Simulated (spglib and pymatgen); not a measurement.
An unreduced description of a crystal follows.

```cif
data_P4Tc12
_chemical_formula_sum 'P4 Tc12'
_space_group_name_H-M_alt 'P 1'
_space_group_IT_number 1
_cell_length_a 9.48210
_cell_length_b 10.64235
_cell_length_c 7.12688
_cell_angle_alpha 116.026
_cell_angle_beta 48.300
_cell_angle_gamma 152.996
loop_
_space_group_symop_operation_xyz
  'x, y, z'
loop_
_atom_site_label
_atom_site_type_symbol
_atom_site_fract_x
_atom_site_fract_y
_atom_site_fract_z
_atom_site_occupancy
P1 P 0.60199 0.57159 0.53329 1
P2 P 0.47882 0.86608 0.94555 1
P3 P 0.31954 0.28374 0.11023 1
P4 P 0.19513 0.57699 0.52249 1
Tc1 Tc 0.49091 0.16770 0.72615 1
Tc2 Tc 0.90639 0.57715 0.93117 1
Tc3 Tc 0.69129 0.36596 0.32963 1
Tc4 Tc 0.50191 0.98044 0.33175 1
Tc5 Tc 0.69957 0.72157 0.22505 1
Tc6 Tc 0.07982 0.16380 0.94111 1
Tc7 Tc 0.08927 0.41873 0.83073 1
Tc8 Tc 0.91137 0.78430 0.72403 1
Tc9 Tc 0.30954 0.57702 0.11467 1
Tc10 Tc 0.29973 0.98043 0.12461 1
Tc11 Tc 0.75652 0.08136 0.52327 1
Tc12 Tc 0.05012 0.07674 0.53251 1
```

Task: What is the symmetry of this crystal? Give space group, standard cell and sites.

Result: Tetragonal, point group -4, Pearson symbol tI32; the primitive cell holds 16 atoms. Sites, in one of the equivalent choices of origin:

Space group I-4 (No. 82); a = b = 9.4821 Å, c = 4.8321 Å, α = β = γ = 90.00°

```json
[
 {"atom": "Tc", "site": "8g", "symmetry": "1", "x": "0.4977", "y": "0.1514", "z": "0.0044"},
 {"atom": "Tc", "site": "8g", "symmetry": "1", "x": "0.2934", "y": "0.2984", "z": "0.2958"},
 {"atom": "Tc", "site": "8g", "symmetry": "1", "x": "0.0981", "y": "0.0991", "z": "0.3078"},
 {"atom": "P", "site": "8g", "symmetry": "1", "x": "0.7088", "y": "0.0027", "z": "0.0003"}
]
```

The structure is the DFT-relaxed one (GGA, GGA+U or r2SCAN) of Materials Project entry mp-17449. Worked out with spglib and pymatgen to 0.01 Å.
